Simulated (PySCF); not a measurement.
Gas-phase reaction: 2 BHCl2 → BH2Cl + BCl2 + Cl

Energies from PySCF, thermal terms from the rigid-rotor harmonic-oscillator model, ideal gas at 1 bar. † marks an energy on the PBE0/def2-TZVP geometry and frequencies; other levels use their own. 6-31G* has spherical d functions here. Open shells (unrestricted): BCl2 (multiplicity 2), Cl (multiplicity 2, electronic degeneracy 6); the rest are closed-shell singlets. Spin-orbit splitting is ignored; it lowers the true energy and changes the entropy of Cl. B3LYP is the form with VWN-RPA correlation. BH2Cl: computed as isolated molecules; such fragments, hydroxides, amides, oligomers or adducts are transient or little studied in the gas. The harmonic model lacks anharmonicity and excited electronic states, which grow with temperature; levels with a mode under 35 cm⁻¹ are left out.

ΔH° and ΔS° at 298 K: B3LYP/6-31G* 492 kJ, 137 J/K; B3LYP/def2-TZVP† 490 kJ, 137 J/K; BLYP/def2-TZVP† 484 kJ, 137 J/K.

Problem. With the heat capacities included, give log10 K (1 bar) at 600, 1000, 1200, 1400, 1800 K from B3LYP/6-31G*, B3LYP/def2-TZVP†, BLYP/def2-TZVP†.

Solution. 
| T (K) | B3LYP/6-31G* | B3LYP/def2-TZVP† | BLYP/def2-TZVP† |
|---|---|---|---|
| 600 | -35.6 | -35.4 | -34.9 |
| 1000 | -18.5 | -18.4 | -18.1 |
| 1200 | -14.2 | -14.1 | -13.8 |
| 1400 | -11.1 | -11.1 | -10.8 |
| 1800 | -7.1 | -7.0 | -6.8 |
